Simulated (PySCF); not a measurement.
Gas-phase reaction: 3 GeCl3 + 3 C3H7 (n-propyl) = 3 GeH3Cl + 3 CCl2 + 2 C3H6 (propylene)

Method: PySCF energies plus ideal-gas RRHO corrections (1 bar). † marks an energy on the PBE0/def2-TZVP geometry and frequencies; other levels use their own. 6-31G* has spherical d functions here. Open shells (unrestricted): GeCl3 (multiplicity 2), C3H7 (n-propyl) (multiplicity 2); the rest are closed-shell singlets. B3LYP is the form with VWN-RPA correlation. Ge: all electrons, no relativistic terms. No R ln 2 is added for the mirror-image form of C3H7 (n-propyl). GeCl3: computed as isolated molecules; such fragments, hydroxides, amides, oligomers or adducts are transient or little studied in the gas. The harmonic model lacks anharmonicity and excited electronic states, which grow with temperature; levels with a mode under 35 cm⁻¹ are left out. Internal rotation in C3H7 (n-propyl), C3H6 (propylene) is treated as a harmonic vibration of one conformer, which makes the entropy rough.

ΔH° and ΔS° at 298 K: B3LYP/6-31G* 1040 kJ, 242 J/K; HF/6-31G* 1221 kJ, 259 J/K; HF/def2-TZVP† 1188 kJ, 242 J/K; M06-2X/def2-TZVP† 1080 kJ, 242 J/K; PBE/def2-SVP 1023 kJ, 239 J/K; PBE0/def2-QZVP† 1049 kJ, 242 J/K.

**Question.** With the heat capacities included, give log10 K (1 bar) at 600, 800, 1200, 1400, 1800 K from B3LYP/6-31G*, HF/6-31G*, HF/def2-TZVP†, M06-2X/def2-TZVP†, PBE/def2-SVP, PBE0/def2-QZVP†.

**Answer.** 
| T (K) | B3LYP/6-31G* | HF/6-31G* | HF/def2-TZVP† | M06-2X/def2-TZVP† | PBE/def2-SVP | PBE0/def2-QZVP† |
|---|---|---|---|---|---|---|
| 600 | -78.0 | -92.9 | -90.9 | -81.6 | -76.7 | -78.8 |
| 800 | -55.4 | -66.5 | -65.1 | -58.1 | -54.5 | -56.1 |
| 1200 | -32.8 | -40.0 | -39.4 | -34.7 | -32.3 | -33.3 |
| 1400 | -26.4 | -32.5 | -32.1 | -28.0 | -26.0 | -26.9 |
| 1800 | -17.8 | -22.4 | -22.3 | -19.2 | -17.6 | -18.3 |
